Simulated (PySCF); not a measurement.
The group X on HS-X is varied. Isolated molecules, 0 K electronic values unless said otherwise. One relaxed conformer stands for each flexible species; it need not be the lowest. Strings in code marks are SMILES.

Calculation: PySCF with B3LYP-D3(BJ)/def2-TZVP. All candidates: neutral, multiplicity 1. B3LYP has the VWN-RPA correlation part, as in Gaussian. Excitations are Tamm–Dancoff values on a coarser integration grid. The basis has no diffuse functions, so Rydberg states are missing or too high.

```json
{
 "HOMO": "-6.78 eV",
 "HOMO–LUMO gap": "6.98 eV",
 "S1 excitation (TDA)": "5.84 eV"
}
```

Task: Which member has these values?
A. `C[Si](C)(C)S` (C–Si–S–H torsion 180°)
B. `OCS` (H–O–C–S torsion 52°, O–C–S–H torsion 65°)
C. `N#CS`
D. `COS` (C–O–S–H torsion 81°)

Result: A, `C[Si](C)(C)S` (C–Si–S–H torsion 180°). The others give `COS` (C–O–S–H torsion 81°): -6.72 eV, 5.89 eV, 4.49 eV; `N#CS`: -8.05 eV, 6.77 eV, 5.30 eV; `OCS` (H–O–C–S torsion 52°, O–C–S–H torsion 65°): -6.98 eV, 7.00 eV, 5.64 eV
